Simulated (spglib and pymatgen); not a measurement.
# La2TeI2 in R-3m

```cif
data_I6La6Te3
_chemical_formula_sum 'La6 Te3 I6'
_space_group_name_H-M_alt 'R-3m :H'
_space_group_IT_number 166
_space_group_name_Hall '-R 3 2"'
_cell_length_a 4.56692
_cell_length_b 4.56692
_cell_length_c 33.31109
_cell_angle_alpha 90.000
_cell_angle_beta 90.000
_cell_angle_gamma 120.000
loop_
_atom_site_label
_atom_site_type_symbol
_atom_site_symmetry_multiplicity
_atom_site_Wyckoff_symbol
_atom_site_fract_x
_atom_site_fract_y
_atom_site_fract_z
_atom_site_occupancy
La1 La 6 c 0.00000 0.00000 0.11391 1
Te1 Te 3 b 0.00000 0.00000 0.50000 1
I1 I 6 c 0.00000 0.00000 0.28018 1
```

Describe the stacking of atomic layers parallel to (012) and the surface mesh of an ideal cut.

Surface mesh 4.567 Å × 11.412 Å, angle 90.0°, area 52.12 Å². The stacking repeats (up to a lateral shift) every 3.848 Å. Layers (atoms within 0.1 Å grouped), per mesh:

| layer | height (Å) | atoms | gap to next (Å) |
|---|---|---|---|
| 1 | 0.00 | La | 0.82 |
| 2 | 0.82 | I | 0.46 |
| 3 | 1.28 | I | 0.82 |
| 4 | 2.09 | La | 0.88 |
| 5 | 2.97 | Te | 0.88 |

Structure: Materials Project mp-543029, relaxed with DFT. (spglib and pymatgen; tolerance 0.01 Å.)
